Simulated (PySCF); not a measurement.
Gas-phase reaction: GaH3.NH3 + N2 ⇌ GaH3 + 3 NH

Method: PySCF energies plus ideal-gas RRHO corrections (1 bar). † marks an energy on the PBE0/def2-TZVP geometry and frequencies. Open shells (unrestricted): NH (multiplicity 3); the rest are closed-shell singlets. B3LYP is the form with VWN-RPA correlation. Ga: all electrons, no relativistic terms. Adducts (GaH3.NH3) have no counterpoise correction, and HF, PBE, BLYP, B3LYP and PBE0 lack dispersion. GaH3.NH3, GaH3: computed as isolated molecules; such fragments, hydroxides, amides, oligomers or adducts are transient or little studied in the gas. The harmonic model lacks anharmonicity and excited electronic states, which grow with temperature; levels with a mode under 35 cm⁻¹ are left out. Soft modes under 120 cm⁻¹ make the harmonic entropy rough for GaH3.NH3.

ΔH° and ΔS° at 298 K: B3LYP/def2-TZVP† 1152 kJ, 287 J/K; BLYP/def2-TZVP† 1172 kJ, 287 J/K; HF/def2-TZVP† 714 kJ, 287 J/K.

With the heat capacities included, give log10 K (1 bar) at 800, 1000, 1200, 1800, 2000 K from B3LYP/def2-TZVP†, BLYP/def2-TZVP†, HF/def2-TZVP†.


```csv
T (K),B3LYP/def2-TZVP†,BLYP/def2-TZVP†,HF/def2-TZVP†
800,-60.0,-61.4,-31.4
1000,-44.9,-46.0,-22.1
1200,-34.9,-35.8,-15.9
1800,-18.3,-18.9,-5.6
2000,-15.0,-15.5,-3.5
```
